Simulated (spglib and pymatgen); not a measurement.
# Cs(WCl₃)₃ structure problem

Cs(WCl3)3: trigonal, a = 9.6018 Å, b = 9.6018 Å, c = 8.5385 Å, α = 90.00°, β = 90.00°, γ = 120.00°.

Task: Compute d for (2 1 -2) and (310) and their interplanar angle.

Result: d(2 1 -2) = 2.531 Å, d(310) = 2.306 Å, angle between normals 36.7°; both lie in the zone [2 -6 -1].

Task: Compute d for (113) and (321) and their interplanar angle.

Result: d(113) = 2.448 Å, d(321) = 1.862 Å, angle between normals 47.0°; both lie in the zone [-5 8 -1].

Task: Give the spacings of the planes (-1 2 0) and (1 1 -2) and the angle between them.

Result: d(-1 2 0) = 4.801 Å, d(1 1 -2) = 3.190 Å, angle between normals 70.6°; both lie in the zone [-4 -2 -3].

Structure: Materials Project mp-568039, relaxed with DFT. (spglib and pymatgen; tolerance 0.01 Å.)
